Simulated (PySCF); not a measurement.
Gas-phase reaction: 2 WO2F2 + O2 ⇌ W2O6 + 2 F2

Computed with PySCF and rigid-rotor harmonic-oscillator thermochemistry at 1 bar. † marks an energy on the PBE0/def2-TZVP geometry and frequencies. CCSD(T) freezes the core. Open shells (unrestricted): O2 (multiplicity 3); the rest are closed-shell singlets. B3LYP is the form with VWN-RPA correlation. W: scalar-relativistic def2 core potential, no spin-orbit coupling. WO2F2, W2O6: computed as isolated molecules; such fragments, hydroxides, amides, oligomers or adducts are transient or little studied in the gas. CCSD(T) isn't extrapolated to the basis-set limit. The harmonic model lacks anharmonicity and excited electronic states, which grow with temperature; levels with a mode under 35 cm⁻¹ are left out. Soft modes under 120 cm⁻¹ make the harmonic entropy rough for W2O6. Warning, large T1 diagnostic: W2O6, WO2F2 (CCSD(T)/def2-SVP†).

```
level               ΔE electronic, kJ  ΔH°(298 K), kJ  ΔS°(298 K), J/K  ΔG°(800 K), kJ
------------------  -----------------  --------------  ---------------  --------------
B3LYP/def2-TZVP†                  878             878              -46             914
CCSD(T)/def2-SVP†                 856             856              -46             892
M06-2X/def2-TZVP†                 863             863              -46             898
r2SCAN/def2-TZVP†                 879             879              -46             915
LDA/def2-TZVP†                    824             823              -46             859
ωB97M-V/def2-TZVP†                850             850              -46             886
ωB97X-V/def2-TZVP†                868             868              -46             903
```
ΔH° is lowest at LDA/def2-TZVP† and highest at r2SCAN/def2-TZVP†. No reference value is set beside these.
